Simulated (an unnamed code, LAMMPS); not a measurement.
**A faulty run on K+ BF4- in propylene carbonate and diethyl carbonate at 330 K (197 atoms)**

Program: the unnamed code. The cell: 55 C, 36 O, 100 H, 1 B, 4 F and 1 K.

File input.yaml:

```yaml
crystal:
  lattice:
    - [12.55428, 0.0, 0.0]
    - [0.0, 12.55428, 0.0]
    - [0.0, 0.0, 12.55428]
  atoms:
    - { symbol: C, position: [0.43592, 0.60916, 0.13575] }
    - { symbol: C, position: [0.41761, 0.68701, 0.22575] }
    - { symbol: O, position: [0.51224, 0.75606, 0.21849] }
    - { symbol: C, position: [0.49007, 0.85955, 0.19776] }
    - { symbol: O, position: [0.40193, 0.90048, 0.20318] }
    - { symbol: O, position: [0.57654, 0.91758, 0.16838] }
    - { symbol: C, position: [0.55246, 0.03102, 0.16194] }
    - { symbol: C, position: [0.65435, 0.09573, 0.16337] }
    - { symbol: H, position: [0.44721, 0.65363, 0.06004] }
    - { symbol: H, position: [0.37374, 0.54808, 0.1234] }
    - { symbol: H, position: [0.50697, 0.56623, 0.15309] }
    - { symbol: H, position: [0.34716, 0.73291, 0.2269] }
    - { symbol: H, position: [0.41756, 0.64486, 0.30308] }
    - { symbol: H, position: [0.51286, 0.04412, 0.07995] }
    - { symbol: H, position: [0.50304, 0.07169, 0.22562] }
    - { symbol: H, position: [0.69737, 0.05631, 0.09711] }
    - { symbol: H, position: [0.69996, 0.09627, 0.23574] }
    - { symbol: H, position: [0.64871, 0.17674, 0.14595] }
    [... 173 atom lines left out ...]
    - { symbol: B, position: [0.17951, 0.34572, 0.47587] }
    - { symbol: F, position: [0.17213, 0.39461, 0.37544] }
    - { symbol: F, position: [0.07548, 0.31441, 0.50866] }
    - { symbol: F, position: [0.21974, 0.40926, 0.55556] }
    - { symbol: F, position: [0.24424, 0.25074, 0.47378] }
    - { symbol: K, position: [0.28222, 0.07325, 0.40229] }
kpoints:
  mp_grid: { grid: [1, 1, 1] }
hamiltonian:
  xc: pbe
  dispersion: d3bj
scf:
  occupations: { method: fixed }
  eigensolver: { kind: { support_functions: { accuracy: medium, radius: 2.0 } } }
  max_iter: 50
output:
  forces: true
```

On the command line:

```sh
dft run input.yaml --threads 8 --pin off --max-ram 15872MiB --backend cpu --events-out ev --progress --plain --runs-dir out
```

What it wrote:

```text
Warning: scf.eigensolver.kind.support_functions: disabling space-group detection — the functions' gradient is summed over unrotated k-points, so no spatial operation reduces the k-mesh or symmetrises the density; time reversal is kept, so that k and −k are solved as one point where they differ and the mesh holds both, and exact exchange and, on two spinor components, a DFT+U term hold to it where the run has them: [...]
Warning: basis.ecutwfc = 631 eV, auto-derived: no grid that the accuracy of the support functions lays serves the files at the lower one that their records recommend; a deck with other species or settings can derive another value
settings of this run that can trade accuracy for cost: scf.eigensolver.kind.support_functions [...]
Engine: dft, x86_64-unknown-linux-gnu
Pseudopotentials: kind: paw
Pseudopotential: C, paw, valence charge 4, recommended cutoff 420 eV (normal), C.paw
Pseudopotential: O, paw, valence charge 6, recommended cutoff 420 eV (normal), O.paw
Pseudopotential: H, paw, valence charge 1, recommended cutoff 420 eV (normal), H.paw
Pseudopotential: B, paw, valence charge 3, recommended cutoff 420 eV (normal), B.paw
Pseudopotential: F, paw, valence charge 7, recommended cutoff 420 eV (normal), F.paw
Pseudopotential: K, paw, valence charge 9, recommended cutoff 420 eV (normal), K.paw
[... 5 lines on functional and potentials left out ...]
Error: SCF: the radius of support functions is under 3.23 Å, the least for these sites at the functions' level (scf.eigensolver.kind.support_functions.accuracy). Use scf.eigensolver.kind: auto, or type scf.eigensolver.kind.support_functions.radius at least as long, [...]
```

Wall time 2.8 s (8 threads of Intel Xeon 6975P-C (Granite Rapids), shared host); peak memory 0.67 GiB.

**Question.** What is wrong with this input, and how is it mended?

A radius far too short: support_functions.accuracy = "medium" and support_functions.radius = 2.0.

The fix is to leave the radius at the level's default.

The run ended with an error.

[Logs are printed without paths, hosts, clocks, repeated set-up lines and the standing remarks that a program may print on its own settings, such as how far it seeks lower states.]

[Hosts, paths, dates, database ids (printed as entryN), source tags and the programs' standing remarks are cut or masked in the printed files.]
